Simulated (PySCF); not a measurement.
Gas-phase reaction: Si₂O₂ + F₂ = SiO₂ + SiF₂

Computed with PySCF (xtb for GFN2) and rigid-rotor harmonic-oscillator thermochemistry at 1 bar. † marks an energy on the PBE0/def2-TZVP geometry and frequencies; other levels use their own. CCSD(T) freezes the core. 6-31G* has spherical d functions here. All species are closed-shell singlets. Si₂O₂: computed as isolated molecules; such fragments, hydroxides, amides, oligomers or adducts are transient or little studied in the gas. CCSD(T) isn't extrapolated to the basis-set limit. Warning, large T1 diagnostic: SiO₂ (CCSD(T)/def2-SVP†, CCSD(T)/def2-TZVPP†).

| level | ΔH°(298 K), kJ |
|---|---|
| CCSD(T)/def2-SVP† | ___ |
| CCSD(T)/def2-TZVPP† | -481 |
| GFN2-xTB | ___ |
| HF/6-31G* | -453 |
| PBE0/def2-SVP† | ___ |
| PBE0/def2-TZVP | -468 |

Problem. Complete the blanks.

Solution. 
- CCSD(T)/def2-SVP†, ΔH°(298 K), kJ: -453
- GFN2-xTB, ΔH°(298 K), kJ: -688
- PBE0/def2-SVP†, ΔH°(298 K), kJ: -436
